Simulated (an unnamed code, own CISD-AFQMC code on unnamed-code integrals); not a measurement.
AlF, SMILES `[F][Al]` (lower singlet) (charge 0, multiplicity 1). This singlet lies 3.28 eV below the relaxed triplet at the level composite: frozen-core CCSD(T) with HF/cc-pV5Z and the correlation energy extrapolated as X^-3 from cc-pVQZ and cc-pV5Z, plus CCSDT(Q) minus CCSD(T) in cc-pVTZ // B3LYP-D3(BJ)/def2-TZVP (unnamed code).

Cartesian coordinates (Å):
```xyz
2

F      0.8358     0.0000     0.0000
Al    -0.8358     0.0000     0.0000
```
Charge 0, spin multiplicity 1.

Frozen-core correlation energies in cc-pVDZ at a geometry from B3LYP-D3(BJ)/def2-TZVP, on an HF energy of -341.42306 Ha (<S^2> = 0.00). Wave-function levels are from the unnamed code, the walk from an own CISD-AFQMC code on the unnamed code integrals (time step 0.005/Ha, trial state from CCSD amplitudes, largest double 0.11).

```json
[
 {"level": "MP2", "correlation energy (mHa)": "-235.3"},
 {"level": "CCSD", "correlation energy (mHa)": "-248.2"},
 {"level": "CCSD(T)", "correlation energy (mHa)": "-252.5"},
 {"level": "CCSDTQ", "correlation energy (mHa)": "-253.3"}
]
```

Task: What correlation energy does phaseless AFQMC give, and where does it lie among these levels?

Result: -253.8 ± 0.3 mHa (one standard error). AFQMC minus each level: MP2 -18.5 mHa, CCSD -5.6 mHa, CCSD(T) -1.3 mHa, CCSDTQ -0.5 mHa.
